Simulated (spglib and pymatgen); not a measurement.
```cif
data_Ge12Ni20Y4
_chemical_formula_sum 'Y4 Ni20 Ge12'
_space_group_name_H-M_alt 'Pnma'
_space_group_IT_number 62
_space_group_name_Hall '-P 2ac 2n'
_cell_length_a 18.94283
_cell_length_b 3.82780
_cell_length_c 6.78747
_cell_angle_alpha 90.000
_cell_angle_beta 90.000
_cell_angle_gamma 90.000
loop_
_space_group_symop_operation_xyz
  'x, y, z'
  '-x, -y, -z'
  '-x+1/2, -y, z+1/2'
  'x+1/2, y, -z+1/2'
  'x+1/2, -y+1/2, -z+1/2'
  '-x+1/2, y+1/2, z+1/2'
  '-x, y+1/2, -z'
  'x, -y+1/2, z'
loop_
_atom_site_label
_atom_site_type_symbol
_atom_site_symmetry_multiplicity
_atom_site_Wyckoff_symbol
_atom_site_fract_x
_atom_site_fract_y
_atom_site_fract_z
_atom_site_occupancy
Y1 Y 4 c 0.14480 0.75000 0.37860 1
Ni1 Ni 4 c 0.38780 0.25000 0.35560 1
Ni2 Ni 4 c 0.01330 0.75000 0.11590 1
Ni3 Ni 4 c 0.00460 0.25000 0.36490 1
Ni4 Ni 4 c 0.19990 0.25000 0.68880 1
Ni5 Ni 4 c 0.20780 0.25000 0.07330 1
Ge1 Ge 4 c 0.08640 0.25000 0.08970 1
Ge2 Ge 4 c 0.26360 0.25000 0.38200 1
Ge3 Ge 4 c 0.07480 0.25000 0.64890 1
```

### Question
Decompose the zone-centre vibrations into irreducible representations and say which are IR or Raman active.

### Answer
Point group mmm, 36 atoms in the primitive cell, 108 modes. Γ = 18Ag + 9B1g + 18B2g + 9B3g + 9Au + 18B1u + 9B2u + 18B3u. Acoustic: B1u + B2u + B3u. IR active: 17B1u + 8B2u + 17B3u. Raman active: 18Ag + 9B1g + 18B2g + 9B3g. Silent: 9Au. (Labels as in phonopy's character tables, standard setting.)

Structure: Materials Project mp-21806, relaxed with DFT. (spglib and pymatgen; tolerance 0.01 Å.)
